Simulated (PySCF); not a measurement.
C3H9Al, SMILES [CH](C)(C)[AlH2].

Geometry optimised at PBE0-D3(BJ)/def2-SVP.

Level of theory: IEF-PCM-PBE0/def2-SVP (PySCF 2.14.0).

The values are the electrostatic part of the solvation free energy, E(continuum) − E(gas) at the gas-phase geometry, in a cavity of scaled van der Waals radii (PySCF's table); cavitation and dispersion terms are not included. A continuum can't describe solvent molecules that bind to the metal. In vacuum the orbital gap is 5.82 eV. The dipole moment in vacuum is 0.69 D.

Computed values in water (ε = 78.36), 1-octanol (ε = 9.86), acetone (ε = 20.49):
```
solvent        ε  ΔG(elec) (kcal/mol)  dipole (D)  gap (eV)
---------  -----  -------------------  ----------  --------
water      78.36                 -4.0        0.83      6.13
1-octanol   9.86                 -3.4        0.81      6.08
acetone    20.49                 -3.8        0.82      6.11
```
